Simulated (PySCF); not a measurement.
Gas-phase reaction: 3 H₃SiPH₂ → 3 PH₃ + c-Si₃H₆

Computed with PySCF and rigid-rotor harmonic-oscillator thermochemistry at 1 bar. † marks an energy on the PBE0/def2-TZVP geometry and frequencies; other levels use their own. MP2 and CCSD(T) freeze the core. All species are closed-shell singlets. c-Si₃H₆: computed as isolated molecules; such fragments, hydroxides, amides, oligomers or adducts are transient or little studied in the gas. MP2 isn't extrapolated to the basis-set limit; its ΔH°(298 K) is 179.3 kJ in def2-SVP and 194.3 kJ in def2-TZVPP. CCSD(T) isn't extrapolated to the basis-set limit; its ΔH°(298 K) is 166.1 kJ in def2-SVP and 180.1 kJ in def2-TZVPP. The harmonic model lacks anharmonicity and excited electronic states, which grow with temperature; levels with a mode under 35 cm⁻¹ are left out. Internal rotation in H₃SiPH₂ is treated as a harmonic vibration of one conformer, which makes the entropy rough.

| level | ΔE electronic, kJ | ΔH°(298 K), kJ | ΔS°(298 K), J/K | ΔG°(1400 K), kJ |
|---|---|---|---|---|
| BLYP/def2-TZVP† | 172 | 165 | 99 | 36 |
| CCSD(T)/def2-SVP† | 173 | 166 | 99 | 37 |
| HF/def2-TZVP† | 207 | 200 | 99 | 71 |
| M06-2X/def2-TZVP† | 191 | 185 | 99 | 56 |
| MP2/def2-TZVPP† | 201 | 194 | 99 | 65 |
| PBE/def2-SVP | 165 | 157 | 99 | 28 |
| PBE0/def2-TZVP | 179 | 173 | 99 | 44 |
ΔH° is lowest at PBE/def2-SVP and highest at HF/def2-TZVP†. No reference value is set beside these.
